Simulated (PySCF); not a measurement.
Gas-phase reaction: 2 BrF ⇌ Br2 + 2 F

Computed with PySCF and rigid-rotor harmonic-oscillator thermochemistry at 1 bar. † marks an energy on the PBE0/def2-TZVP geometry and frequencies. Open shells (unrestricted): F (multiplicity 2, electronic degeneracy 6); the rest are closed-shell singlets. Spin-orbit splitting is ignored; it lowers the true energy and changes the entropy of F. B3LYP is the form with VWN-RPA correlation. Br: all electrons, no relativistic terms. The harmonic model lacks anharmonicity and excited electronic states, which grow with temperature; levels with a mode under 35 cm⁻¹ are left out.

```csv
level,"ΔE electronic, kJ","ΔH°(298 K), kJ","ΔS°(298 K), J/K","ΔG°(1600 K), kJ"
B3LYP/def2-TZVP†,308,305,109,120
HF/def2-TZVP†,18,16,109,-169
PBE/def2-TZVP†,361,359,109,173
PBE0/def2-QZVP†,296,293,109,108
r2SCAN/def2-TZVP†,302,300,109,115
LDA/def2-TZVP†,475,472,109,287
ωB97X-V/def2-TZVP†,311,309,109,123
```
ΔH° is lowest at HF/def2-TZVP† and highest at LDA/def2-TZVP†. No reference value is set beside these.
